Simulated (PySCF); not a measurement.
HCl₅Si₂, charge +1, doublet, at a GFN2-xTB geometry (a state made from the parent by changing its charge; the spin is typed, not shown lowest). Base run: PySCF with BLYP/STO-3G.

Geometry (Å):
```xyz
8

Cl     1.7918    -1.9849     0.6428
Si     1.5892    -0.2649    -0.2950
Cl     2.3353     1.3299     0.5878
Si    -1.1176     0.1790    -0.2381
Cl    -1.5118     0.2356     1.7029
Cl    -1.2829     1.9081    -1.1891
Cl    -1.8238    -1.3994    -1.2031
H      1.7512    -0.3155    -1.7368
```
Charge +1, spin multiplicity 2.
Orbitals are unrestricted.
All else is at PySCF's defaults.
Base energy -2848.39102 Eh.

Variants of this job, named by their change:

```csv
change,ΔE vs base (eV),outcome
base,0.00,converged
charge = 0; multiplicity = 1,-6.98,converged
charge = 1; multiplicity = 4; reference = restricted open-shell,-,not converged
charge = 1; multiplicity = 6,-,not converged
reference = restricted open-shell,0.00,converged
charge = 2; multiplicity = 1,13.10,converged
charge = 3; multiplicity = 2,-,not converged
charge = 2; multiplicity = 3; reference = restricted open-shell,-,not converged
charge = 1; multiplicity = 4,-,not converged
charge = 3; multiplicity = 2; reference = restricted open-shell,-,not converged
charge = 1; multiplicity = 6; reference = restricted open-shell,-,not converged
charge = 2; multiplicity = 3,-,not converged
```

Open shells are given as the SCF converged; they aren't shown to be the lowest states, and a large step between rows can be another state.

All states are at the same geometry, so the differences are vertical. Another spin state of an ion may lie lower. Anions depend strongly on diffuse functions, and one that lies above the neutral species isn't bound at this level. A row whose <S^2> is well above S(S+1) is a mixture of spin states.
